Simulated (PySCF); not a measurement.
Gas-phase reaction: 2 SnCl3 + SnH3Cl + Cl2 → 3 SnHCl3

Computed with PySCF and rigid-rotor harmonic-oscillator thermochemistry at 1 bar. † marks an energy on the PBE0/def2-TZVP geometry and frequencies; other levels use their own. MP2 freezes the core. Open shells (unrestricted): SnCl3 (multiplicity 2); the rest are closed-shell singlets. B3LYP is the form with VWN-RPA correlation. Sn: scalar-relativistic def2 core potential, no spin-orbit coupling. SnCl3, SnH3Cl, SnHCl3: computed as isolated molecules; such fragments, hydroxides, amides, oligomers or adducts are transient or little studied in the gas. MP2 isn't extrapolated to the basis-set limit; its ΔH°(298 K) is -521.7 kJ in def2-SVP and -513.3 kJ in def2-TZVPP. The harmonic model lacks anharmonicity and excited electronic states, which grow with temperature; levels with a mode under 35 cm⁻¹ are left out. Soft modes under 120 cm⁻¹ make the harmonic entropy rough for SnCl3, SnHCl3.

```csv
level,"ΔE electronic, kJ","ΔH°(298 K), kJ","ΔS°(298 K), J/K","ΔG°(2000 K), kJ"
B3LYP/def2-TZVP†,-422,-417,-164,-112
BLYP/def2-TZVP†,-382,-377,-164,-72
MP2/def2-SVP†,-527,-522,-164,-217
MP2/def2-TZVPP†,-518,-513,-164,-208
PBE/def2-SVP,-427,-423,-167,-112
PBE0/def2-QZVP†,-453,-449,-164,-144
PBE0/def2-SVP†,-467,-462,-164,-157
PBE0/def2-TZVP,-455,-450,-164,-145
r2SCAN/def2-TZVP†,-457,-452,-164,-147
LDA/def2-TZVP†,-457,-452,-164,-147
ωB97M-V/def2-TZVP†,-479,-474,-164,-169
```
ΔH° is lowest at MP2/def2-SVP† and highest at BLYP/def2-TZVP†. No reference value is set beside these.
